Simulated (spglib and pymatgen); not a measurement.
The cell below is in an arbitrary setting: basis, origin, orientation and order of atoms are not standard.

```
CELL_PARAMETERS angstrom
      2.90797    -3.94062    -4.91160
      5.19407     7.71582    -3.11525
      1.41444    -6.66684     1.28885
ATOMIC_POSITIONS crystal
  Cl 0.71588 0.74331 0.51671
  Cl 0.23752 0.22167 0.47343
  Cl 0.71588 0.22167 0.47343
  Cl 0.71588 0.22167 0.99507
  Cl 0.71588 0.74331 0.99507
  Cl 0.19424 0.74331 0.51671
  K  0.21588 0.23249 0.99507
  K  0.21588 0.73249 0.99507
  Ti 0.71588 0.98249 0.99507
```

Problem. What is the symmetry of this crystal? Give space group, standard cell and sites.

Solution. Cubic, point group m-3m, Pearson symbol cF36; the primitive cell holds 9 atoms. Sites, in one of the equivalent choices of origin:

Space group Fm-3m (No. 225); a = b = c = 9.809 Å, α = β = γ = 90.00°

```
atom  site  symmetry       x       y       z
----  ----  --------  ------  ------  ------
K       8c      -43m  0.2500  0.2500  0.2500
Ti      4a      m-3m  0.0000  0.0000  0.0000
Cl     24e      4m.m  0.0000  0.0000  0.2392
```

Structure: Materials Project mp-27839, relaxed with DFT. Worked out with spglib and pymatgen to 0.01 Å.
